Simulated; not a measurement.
# The InAs/GaSb superlattice along [001]: levels across the interface

Aim: core levels and layer-resolved states across the InAs/GaSb superlattice along [001]. Spin–orbit coupling is left out of the bands unless a step names it.

Method: DFT, LDA, plane-wave PAW, default files, scalar-relativistic.

### Step 1. Starting point

The cell holds 16 atoms: 4 In, 4 As, 4 Ga and 4 Sb. Its edges and angles: a = 4.268 Å, b = 4.268 Å, c = 24.151 Å, α = 90.0°, β = 90.0°, γ = 90.0°. It derives from InAs and GaSb. How the cell was made: superlattice; lower half InAs; upper half GaSb; 8 atomic planes a side; in-plane lattice 6.036 Å as the cubic edge. The structure's axis is c.

### Step 2. Layer-resolved bands, DOS and potential

The main run: states along the in-plane path, weighed by the side they lie on, with the projected DOS and the planar potential.

Contents of input.yaml:

```yaml
crystal:
  lattice:
    - [4.2680965312, 0.0, 0.0]
    - [0.0, 4.2680965312, 0.0]
    - [0.0, 0.0, 24.1513963478]
  atoms:
    - { symbol: In, position: [0.0, 0.0, 0.0017956337] }
    - { symbol: As, position: [0.5, 0.0, 0.0638323353] }
    - { symbol: In, position: [0.5, 0.5, 0.1264496068] }
    - { symbol: As, position: [0.0, 0.5, 0.1885203548] }
    - { symbol: In, position: [0.0, 0.0, 0.2509156051] }
    - { symbol: As, position: [0.5, 0.0, 0.3130614096] }
    - { symbol: In, position: [0.5, 0.5, 0.3752675593] }
    - { symbol: As, position: [0.0, 0.5, 0.4380164168] }
    - { symbol: Ga, position: [0.0, 0.0, 0.4916988858] }
    - { symbol: Sb, position: [0.5, 0.0, 0.5542615421] }
    - { symbol: Ga, position: [0.5, 0.5, 0.6167213926] }
    - { symbol: Sb, position: [0.0, 0.5, 0.6793589827] }
    - { symbol: Ga, position: [0.0, 0.0, 0.742072868] }
    - { symbol: Sb, position: [0.5, 0.0, 0.8046310383] }
    - { symbol: Ga, position: [0.5, 0.5, 0.8675799672] }
    - { symbol: Sb, position: [0.0, 0.5, 0.9295611955] }
kpoints:
  mp_grid: { grid: [6, 6, 1] }
scf:
  occupations: { method: fermi_dirac, width: 0.02 }
  n_extra_bands: 22
hamiltonian:
  xc: lda
  pseudopotentials: { kind: paw }
output:
  forces: true
  stress: true
  write_potential: true
  volumetric_format: []
  efg: { contact_densities: true }
  dos:
    projected: true
    de: 0.05
    e_range: [-30, 12]
    nscf_kmesh: { grid: [10, 10, 2] }
    method: { smearing: { sigma: 0.1, scheme: gaussian } }
  eigenstates:
    kpoints:
      - [0.5, 0.5, 0.0]
      - [0.46428571, 0.46428571, 0.0]
      - [0.42857143, 0.42857143, 0.0]
      - [0.39285714, 0.39285714, 0.0]
      - [0.35714286, 0.35714286, 0.0]
      - [0.32142857, 0.32142857, 0.0]
      # [... 26 more points ...]
      - [0.5, 0.4, 0.0]
      - [0.5, 0.45, 0.0]
    e_range: [-8.0, 6.0]
    unfold:
      supercell_matrix: [[1, 0, 0], [0, 1, 0], [0, 0, 1]]
      layers: { axis: 3, edges: [0.12486, 0.30648, 0.62311, 0.80648] }
```

The run is started by

```
dft run input.yaml --threads 4 --pin off --max-ram 10240MiB --backend cpu --events-out ev --progress --plain --runs-dir out
```

Numbers of over 12 decimals in the logs are rounded to 6 here.

Log:

```text
scf.n_extra_bands = 22 over 112 filled bands (N_el = 224.0): the run solves 134 bands
In, Sb: output.efg is read without spin–orbit coupling, which moves field gradients at and beside such atoms by some per cent and up to a factor of two; PAW files take it under magnetization.noncollinear and magnetization.spin_orbit
Engine: dft, x86_64-unknown-linux-gnu
Pseudopotentials: kind: paw
Pseudopotential: In, paw, valence charge 13, recommended cutoff 420 eV (normal), In.paw
Pseudopotential: As, paw, valence charge 15, recommended cutoff 420 eV (normal), As.paw
Pseudopotential: Ga, paw, valence charge 13, recommended cutoff 420 eV (normal), Ga.paw
Pseudopotential: Sb, paw, valence charge 15, recommended cutoff 420 eV (normal), Sb.paw
Functional definition: SPW92
  exchange = slater_x
  correlation = pw_c
Crystal: 16 atoms, lattice volume = 439.957 Å³
Basis set: ecut = 420 eV, 8553 PW (Γ)
Bands: 134, of which v1, the nominal top of the filled ones, is band 112 counted from 1 (111 counted from 0)
Symmetry: 4 space group operations
Space group: Pmm2 (ITA 25), of the structure as read, at distance tolerance 7.6e-5 Å
k-points: 16 of 36
Non-local potential: In, projectors of the file, l = 0: 2, l = 1: 2, l = 2: 2, l = 3: 2
Non-local potential: As, projectors of the file, l = 0: 2, l = 1: 2, l = 2: 3, l = 3: 1
Non-local potential: Ga, projectors of the file, l = 0: 2, l = 1: 2, l = 2: 3, l = 3: 1
Non-local potential: Sb, projectors of the file, l = 0: 2, l = 1: 2, l = 2: 2, l = 3: 2
PAW form: soft (Blöchl's): semilocal exchange-correlation on the pseudo side does not see the compensation charge
PAW frozen core: In, regenerated for the run's functional, and the local potential with it (the file was generated under x = pbe(κ = 0.804, μ = 0.219515), c = pbe(β = 0.066725))
PAW frozen core: As, regenerated for the run's functional, and the local potential with it (the file was generated under x = pbe(κ = 0.804, μ = 0.219515), c = pbe(β = 0.066725))
PAW frozen core: Ga, regenerated for the run's functional, and the local potential with it (the file was generated under x = pbe(κ = 0.804, μ = 0.219515), c = pbe(β = 0.066725))
PAW frozen core: Sb, regenerated for the run's functional, and the local potential with it (the file was generated under x = pbe(κ = 0.804, μ = 0.219515), c = pbe(β = 0.066725))
PAW one-centre angular grid: In, 590 points (default); XC on 64 Gauss nodes
PAW one-centre angular grid: As, 590 points (default); XC on 64 Gauss nodes
PAW one-centre angular grid: Ga, 590 points (default); XC on 64 Gauss nodes
PAW one-centre angular grid: Sb, 590 points (default); XC on 64 Gauss nodes
Initial density: superposition of atomic densities (neutral atoms: chi_scale 0, normalization atom), corrected by the library's trained network
Initial wavefunctions: pseudopotential atomic-orbital guess
Functional: x = slater, c = lda
SCF iter   1: F=—  HF=-81097.074969 eV  |F-HF|=—  |Δ(HF+E_count)|=         —  Δρ=6.61e-3  dr2=1.34e-1  ethr=1.77e-3  ⟨swp⟩=6.1  Hψ=8741  notcnv=0  defer=9
preconditioner: auto → LDOS  [insulator: Δε(μ)=0.093 eV  Ē_g=13.746 eV  σ=0.020 eV  W_gap=0.80  n_scr=114 (ndim 8)  ℏωp=21.2 eV  f_vac=0.090  D(μ)=0.73/eV (n_scr^D=4)  ε∞_Penn≈3.4  β→1.0]
SCF iter   2: F=—  HF=-81097.061910 eV  |F-HF|=—  |Δ(HF+E_count)|=   1.31e-2  Δρ=3.54e-3  dr2=7.16e-2  ethr=5.99e-5  ⟨swp⟩=3.0  Hψ=4505  notcnv=0  defer=235
SCF iter   3: F=—  HF=-81097.032696 eV  |F-HF|=—  |Δ(HF+E_count)|=   2.92e-2  Δρ=6.07e-4  dr2=3.67e-3  ethr=3.20e-5  ⟨swp⟩=3.2  Hψ=3930  notcnv=0  defer=235
SCF iter   4: F=—  HF=-81097.031847 eV  |F-HF|=—  |Δ(HF+E_count)|=   8.49e-4  Δρ=2.59e-4  dr2=1.74e-3  ethr=1.64e-6  ⟨swp⟩=2.0  Hψ=3852  notcnv=0  defer=235
SCF iter   5: F=—  HF=-81097.031523 eV  |F-HF|=—  |Δ(HF+E_count)|=   3.24e-4  Δρ=5.47e-5  dr2=3.25e-5  ethr=7.75e-7  ⟨swp⟩=2.0  Hψ=2248  notcnv=0  defer=235
SCF iter   6: F=—  HF=-81097.031557 eV  |F-HF|=—  |Δ(HF+E_count)|=   3.41e-5  Δρ=1.39e-5  dr2=1.75e-6  ethr=1.45e-8  ⟨swp⟩=2.0  Hψ=3891  notcnv=0  defer=235
SCF iter   7: F=—  HF=-81097.031557 eV  |F-HF|=—  |Δ(HF+E_count)|=   2.02e-7  Δρ=6.22e-6  dr2=4.22e-7  ethr=7.83e-10  ⟨swp⟩=2.0  Hψ=3716  notcnv=0  defer=235
SCF iter   8: F=-81097.031557 eV  HF=-81097.031557 eV  |F-HF|=3.58e-8  |Δ(HF+E_count)|=   4.16e-8  Δρ=2.35e-6  dr2=4.89e-8  ethr=4.46e-11  ⟨swp⟩=13.0  Hψ=16332  notcnv=0
SCF 1 converged in 8 iterations: F = -81097.031557 eV  dr2 = 4.89e-8
  greatest PAW one-centre occupation: 0.999 electrons in one spin orbital (limit 2), on the As atom at site 7 (counted from 0), in its partial waves of l = 2
NSCF: frozen V_eff on 72 k-points
NSCF: frozen V_eff on 34 k-points
SCF converged after 8 iterations
Free energy (F): -81097.031557 eV
Harris-Foulkes:  -81097.031557 eV  (|F-HF|=3.58e-8)
Internal energy: -81097.030446 eV  (E = F + TS)
E sigma→0 (E₀):  -81097.031001 eV
Entropy (-TS):   -0.001111 eV (-0.069 meV/atom)
Fermi energy:    7.904959 eV
--- Per-component energies (eV) ---
  E_band       = -2314.821669
  E_kinetic    = 2696.696719
  E_local      = -28804.955950  (includes V_loc(G=0)·N_el)
  E_nonlocal   = 1993.236179
  E_hartree    = 13550.030488
  E_xc         = -1998.556841
  E_vxc        = -1349.022279  (∫ρ·V_xc dr)
  E_paw        = -48438.727641  (= ΣΔE_a)
  E_vpaw       = -3950.848196  (= ΣTr[D̂ρ^β])
  E_aug_tail   = -0.000348  (compensation charges beyond the density's cutoff)
  E_ewald      = -20113.341331
  E_core_change = 18.588280  (= ΣΔE_core)
  E_smearing   = -0.001111  (= −TS)
  E_closure    = 0.000000  (closes the sum)
  Σ components = -81097.031557   (vs F -81097.031557, Δ=0.00e0)
--- Forces (eV/Å), atoms counted from 1 ---
  atom   1  In     0.00000000     0.00000000    -0.00329423
  atom   2  As     0.00000000     0.00000000     0.00189863
  atom   3  In     0.00000000     0.00000000    -0.00141169
  atom   4  As     0.00000000     0.00000000     0.00128794
  atom   5  In     0.00000000     0.00000000    -0.00395032
  atom   6  As     0.00000000     0.00000000    -0.00059898
  atom   7  In     0.00000000     0.00000000    -0.00015776
  atom   8  As     0.00000000     0.00000000     0.00207068
  atom   9  Ga     0.00000000     0.00000000    -0.00552042
  atom  10  Sb     0.00000000     0.00000000     0.00257601
  atom  11  Ga     0.00000000     0.00000000    -0.00166955
  atom  12  Sb     0.00000000     0.00000000     0.00399182
  atom  13  Ga     0.00000000     0.00000000    -0.00048183
  atom  14  Sb     0.00000000     0.00000000     0.00043176
  atom  15  Ga     0.00000000     0.00000000     0.00090640
  atom  16  Sb     0.00000000     0.00000000     0.00391505
  max |Σ_I F_I| component: 6.50e-6 eV/Å
--- Stress (GPa, compression-positive) ---
        0.269471       0.000000       0.000000
        0.000000      -0.041249       0.000000
        0.000000       0.000000       0.009920
  P = ⅓ Tr σ = 0.0794 GPa (0.794 kbar)
--- PAW observables at the nuclei: V_zz in 10²¹ V/m², potentials from the cell's mean, atoms counted from 1 ---
  atom   1  In V_zz =    -1.494015   η = 0.2539   by run symmetry: allowed
            electrostatic potential = -7936.631876 V   contact ρ = 1128475.895726 e/Å³
  atom   2  As V_zz =    +0.498009   η = 0.6961   by run symmetry: allowed
            electrostatic potential = -4514.988016 V   contact ρ = 234352.544584 e/Å³
  atom   3  In V_zz =    -0.929363   η = 0.1736   by run symmetry: allowed
            electrostatic potential = -7936.633825 V   contact ρ = 1128471.413688 e/Å³
  atom   4  As V_zz =    +0.281065   η = 0.5662   by run symmetry: allowed
            electrostatic potential = -4515.048042 V   contact ρ = 234352.207564 e/Å³
  atom   5  In V_zz =    -0.540109   η = 0.5042   by run symmetry: allowed
            electrostatic potential = -7936.657846 V   contact ρ = 1128471.051665 e/Å³
  atom   6  As V_zz =    +0.348945   η = 0.5891   by run symmetry: allowed
            electrostatic potential = -4515.063828 V   contact ρ = 234352.059566 e/Å³
  atom   7  In V_zz =    -0.590574   η = 0.7542   by run symmetry: allowed
            electrostatic potential = -7936.675869 V   contact ρ = 1128471.452974 e/Å³
  atom   8  As V_zz =    +3.945930   η = 0.1798   by run symmetry: allowed
            electrostatic potential = -4514.937506 V   contact ρ = 234352.622756 e/Å³
  atom   9  Ga V_zz =    -1.712188   η = 0.8302   by run symmetry: allowed
            electrostatic potential = -4131.187904 V   contact ρ = 186473.718318 e/Å³
  atom  10  Sb V_zz =    -2.476246   η = 0.3498   by run symmetry: allowed
            electrostatic potential = -8407.605748 V   contact ρ = 1344723.602416 e/Å³
  atom  11  Ga V_zz =    -0.296021   η = 0.8094   by run symmetry: allowed
            electrostatic potential = -4131.259944 V   contact ρ = 186474.834148 e/Å³
  atom  12  Sb V_zz =    -1.195012   η = 0.4452   by run symmetry: allowed
            electrostatic potential = -8407.549724 V   contact ρ = 1344723.998930 e/Å³
  atom  13  Ga V_zz =    +0.250982   η = 0.5216   by run symmetry: allowed
            electrostatic potential = -4131.244851 V   contact ρ = 186474.914538 e/Å³
  atom  14  Sb V_zz =    -1.325109   η = 0.0547   by run symmetry: allowed
            electrostatic potential = -8407.541461 V   contact ρ = 1344724.450660 e/Å³
  atom  15  Ga V_zz =    +0.186196   η = 0.9396   by run symmetry: allowed
            electrostatic potential = -4131.225551 V   contact ρ = 186474.848632 e/Å³
  atom  16  Sb V_zz =    -4.959384   η = 0.3567   by run symmetry: allowed
            electrostatic potential = -8407.657852 V   contact ρ = 1344724.810447 e/Å³
--- Band table (eV; the first three rows and the last of 16) ---
  k-point 0: bands = [... 108 lower, 7.1826, 7.5398, 7.7385, 7.8279, 7.9398, 8.7592, 8.8017, 8.9497, ... 18 higher]
  k-point 1: bands = [... 108 lower, 7.1535, 7.2447, 7.3401, 7.7098, 8.8105, 8.9586, 9.1227, 9.2153, ... 18 higher]
  k-point 2: bands = [... 108 lower, 6.6912, 6.9468, 7.0429, 7.3056, 8.7031, 8.7425, 9.0369, 9.0622, ... 18 higher]
  k-point 15: bands = [... 108 lower, 5.2360, 5.2390, 5.2401, 5.2506, 9.0019, 9.0200, 9.0256, 9.0618, ... 18 higher]
```

Wall time 2.8 min (4 threads of Intel Xeon Platinum 8488C (Sapphire Rapids), shared host); peak memory 3.2 GiB.

Numbers from this step:

```yaml
free_energy: -81097.0316 eV
energy_at_zero_smearing: -81097.0310 eV
smearing_term_ts: 0.001111 eV
fermi_energy: 7.905 eV
symmetry_operations: 4
pressure: 0.07938 GPa
zero_of_energy: valence-band maximum
share_of_occupied_states_in_no_projected_shell: 0.0016 of the occupied states in the window
```

A(k,E), total over k along the path and E. Zero: top of the filled bands on the mesh.

Values in eV⁻¹, 12 rows by 16 columns, each cell a mean:
```
2.6 2.6 1.8 3.9 5.8 4.8 3.9 4.7 7.3 6.0 5.4 5.6 6.6 4.9 4.6 2.7
4.9 5.1 6.7 6.3 7.1 6.4 5.2 5.6 3.0 1.5 1.7 2.1 3.3 4.7 3.6 4.7
5.1 5.0 3.3 2.5 3.3 6.4 6.6 6.1 4.8 4.3 3.8 3.9 4.5 4.7 6.2 5.3
1.7 1.1 0.7 0.4 0.5 1.7 3.6 3.1 2.5 2.6 2.7 2.2 0.9 0.5 0.8 1.6
0.3 0.3 0.3 0.7 2.3 4.1 5.5 4.8 4.1 2.7 2.0 1.6 0.5 0.3 0.3 0.3
0.4 0.6 2.2 4.8 4.9 4.6 4.6 4.4 4.5 6.7 7.6 7.2 5.3 1.8 0.6 0.4
5.2 7.3 6.7 4.6 4.7 6.5 7.3 6.7 4.9 3.6 4.0 4.8 6.5 7.1 7.5 5.3
9.4 6.7 5.4 5.5 5.7 3.4 1.6 2.6 4.2 2.9 2.2 2.2 3.3 6.2 6.8 9.3
0.8 1.2 1.8 2.7 1.8 1.9 1.9 1.9 1.7 2.2 0.9 0.4 0.4 0.6 0.8 0.8
0.6 1.3 3.0 2.5 1.8 1.2 1.3 1.2 1.8 2.3 2.6 2.4 2.3 1.7 0.9 0.6
4.4 5.0 3.7 2.6 2.2 1.7 1.5 1.7 2.3 3.2 4.4 4.9 5.0 5.6 5.6 4.4
2.9 1.6 0.8 0.5 0.4 0.4 0.4 0.4 0.3 0.3 0.4 0.4 0.4 0.5 1.3 2.9
```
Columns: k along the path (Å⁻¹) from 0 to 2.51; rows upwards: E (eV) from -7.65 to 4.03.

A(k,E), InAs middle over k along the path and E. Zero: top of the filled bands on the mesh.

Ten even steps from '_' (0.02 eV⁻¹) to '@' (2.57 eV⁻¹), each cell a mean:
```
::::__::..__::::--::--==--::::::--====**==----------**++==----::::::::
__..--..__::....==**--::::::::::::--++::..__________..--::::--++--..__
..--::==++====++::--**==--::::::--==..______________..::==--::::==--..
##++======++++====----**++==--====::..................::--==--::::==##
..::----::........::::--++****++==----==--::::::----------::==++==::..
::::......____________::::::--::::::::..::::::::......________....::::
________________________....__......................__________________
________________________....::....____________________________________
__________________..::--------------::::..____________________________
______________..------::----------------==========--..________________
__________..--==--::------------------====**##++++##**==--..__________
__....--++**==----::::----==++==--======----..::----==++++++++::....__
**##%%##==----::::--==++**++++++**--::......::::::::--==++==++##%%##**
@@%%++====----========--....__....==::--::............::--++++++**%%@@
..::----------::::::..______________::..::..________________..::::::..
____________....::____..::......::..__::....__________________________
__________..::::__..::..__________..::__......________________________
________::::..::::..__________________::....::::::::::::....__________
----==++==----::::::::::::::..::::::::::--====++++++++****####**==----
++++--::......__________________________......................::--++++
______________________________________________________________________
______________________________________________________________________
```
Columns: k along the path (Å⁻¹) from 0 to 2.51; rows upwards: E (eV) from -7.65 to 4.03.

A(k,E), GaSb middle over k along the path and E. Zero: top of the filled bands on the mesh.

Values in eV⁻¹, 12 rows by 16 columns, each cell a mean:
```
0.46 0.42 0.29 0.69 1.15 0.83 0.67 0.84 1.51 1.40 1.45 1.43 1.40 0.87 0.82 0.48
0.78 0.84 1.10 1.06 1.40 1.28 1.12 1.14 0.53 0.23 0.31 0.39 0.57 0.74 0.56 0.76
1.00 0.98 0.71 0.51 0.58 1.30 1.12 1.15 0.94 0.81 0.68 0.69 0.81 0.97 1.22 1.03
0.37 0.26 0.15 0.08 0.10 0.33 0.87 0.62 0.38 0.40 0.42 0.32 0.14 0.10 0.19 0.36
0.06 0.06 0.06 0.13 0.48 0.78 1.05 0.89 0.79 0.54 0.32 0.21 0.09 0.06 0.06 0.06
0.08 0.11 0.44 0.90 0.83 0.81 0.79 0.77 0.73 1.21 1.51 1.49 1.00 0.35 0.11 0.08
0.95 1.33 1.19 0.79 0.87 1.24 1.37 1.27 0.92 0.54 0.55 0.70 1.11 1.25 1.35 0.96
1.73 1.22 0.97 1.03 1.07 0.56 0.23 0.43 0.77 0.53 0.37 0.37 0.55 1.10 1.24 1.71
0.14 0.23 0.34 0.50 0.31 0.32 0.31 0.32 0.31 0.43 0.16 0.07 0.08 0.10 0.16 0.14
0.06 0.12 0.44 0.40 0.28 0.17 0.18 0.17 0.29 0.38 0.45 0.36 0.30 0.16 0.08 0.06
0.44 0.86 0.69 0.50 0.42 0.34 0.29 0.33 0.46 0.68 0.97 1.13 1.19 1.27 1.05 0.44
0.92 0.46 0.25 0.13 0.10 0.09 0.10 0.10 0.09 0.09 0.10 0.11 0.11 0.13 0.36 0.93
```
Columns: k along the path (Å⁻¹) from 0 to 2.51; rows upwards: E (eV) from -7.65 to 4.03.

Peaks of A(k,E) at the labelled points: for each region the eleven nearest the zero at most, each over 6 % of that point's highest, and the highest may be left out; weight and spread sum the levels within three half widths or 0.3 eV, so near peaks share levels. Peaks of the spectral function, the first 40 of 79 rows:

```csv
point,weight on,E (eV),A (1/eV),weight near the peak,rms spread of levels (eV)
M,total,-6.87,7.851,4,0.061
M,total,-6.15,7.855,4,0.061
M,total,-2.99,19.04,16,0.247
M,total,-2.63,11.5,12,0.178
M,total,1.17,8.756,4,0.022
M,total,2.17,13.76,8,0.092
M,total,3.89,5.536,4,0.149
M,InAs middle,-6.17,2.946,1.453,0.039
M,InAs middle,-2.99,3.816,2.898,0.224
M,InAs middle,-2.63,2.003,2.294,0.173
M,InAs middle,1.17,1.18,0.525,0.02
M,InAs middle,2.19,2.422,1.634,0.106
M,InAs middle,2.31,2.411,1.634,0.106
M,InAs middle,3.87,1.053,0.733,0.148
M,GaSb middle,-6.85,2.957,1.447,0.035
M,GaSb middle,-2.99,3.253,2.943,0.265
M,GaSb middle,-2.63,2.092,2.071,0.178
M,GaSb middle,1.17,2.029,0.945,0.022
M,GaSb middle,2.17,2.257,1.278,0.09
M,GaSb middle,3.89,0.96,0.724,0.148
Γ,total,-4.07,4.5,2,0.011
Γ,total,-2.37,11.38,8,0.195
Γ,total,-1.71,9.515,4,0.021
Γ,total,-0.73,8.776,5,0.172
Γ,total,-0.05,6.384,4,0.147
Γ,total,0.97,6.599,4,0.134
Γ,total,1.49,7.122,7,0.289
Γ,total,1.93,7.406,5,0.192
Γ,total,2.77,6.473,6,0.268
Γ,total,3.13,6.204,5,0.228
Γ,InAs middle,-4.07,0.9,0.402,0.011
Γ,InAs middle,-2.39,2.265,1.505,0.171
Γ,InAs middle,-1.71,1.641,0.674,0.02
Γ,InAs middle,-0.77,1.997,0.895,0.029
Γ,InAs middle,-0.11,0.929,0.523,0.132
Γ,InAs middle,1.49,1.634,1.673,0.269
Γ,InAs middle,1.89,1.983,1.531,0.205
Γ,InAs middle,2.41,0.845,0.627,0.276
Γ,InAs middle,2.77,0.728,0.665,0.282
Γ,InAs middle,3.35,0.91,0.472,0.107
```

The DOS has structure finer than the step of the table below, so its rows give means over 2 eV, whole bins alone (the curve runs from -29.9 to 3.81 eV). Peaks (eV: height): total -28.6: 172, -15.1: 183, -14.6: 129; As 4p -5.9: 4.07, -1.8: 4.74, 2.2: 2.09, 3.5: 1.41; Sb 5p -3.5: 3.00, -2.5: 3.96, -1.6: 3.81, -1.2: 3.52; Ga 4p -3.5: 2.23, -2.5: 2.59, 2.7: 2.04, 3.6: 4.42; In 5p -3.4: 1.94, -2.5: 2.21, 2.0: 2.26, 3.6: 3.52.

The DOS by E, zero at the top of the filled bands on the mesh; means over each step; 7 of 12 lines; values in states/eV/cell:

```csv
E (eV),total,As 4p,Sb 5p,Ga 4p,In 5p,As 4s,Sb 5s
-28,20.0,4.8e-5,3.7e-4,0.0179,0.00200,8.3e-6,4.5e-5
-26,0,0,0,0,0,0,0
-24,0,0,0,0,0,0,0
-22,0,0,0,0,0,0,0
-20,0,0,0,0,0,0,0
-18,0,0,0,0,0,0,0
-16,16.0,0.00611,0.0322,0.00728,0.00187,0.0160,0.0408
-14,24.0,0.0910,0.0177,0.00398,0.0297,0.178,0.0148
-12,1.75,0.0299,0.0199,0.0800,0.192,0.813,0.181
-10,6.21,0.0472,0.125,0.771,0.582,1.70,2.05
-8,0.0459,0.00129,0.00255,0.00710,0.00310,7.9e-5,0.0250
-6,6.12,1.36,1.17,0.292,0.200,0.148,0.263
-4,4.84,1.34,1.18,0.786,0.621,0.134,0.154
-2,11.5,3.97,3.32,1.96,1.63,0.0709,0.0979
0,1.95,0.518,0.718,0.265,0.195,0.0472,0.0349
2,9.02,1.18,1.40,1.41,1.42,0.484,0.518
```

(Continued in part 2 of 3.)

[Logs are printed without paths, hosts, clocks, repeated set-up lines and the standing remarks that a program may print on its own settings, such as how far it seeks lower states.]

[Hosts, paths, dates, database ids (printed as entryN), source tags and the programs' standing remarks are cut or masked in the printed files.]

[Maps of the electrostatic potential energy from the program leave out the sawtooth potential of an applied field or a dipole correction, so their vacuum need not be flat; work functions include it.]
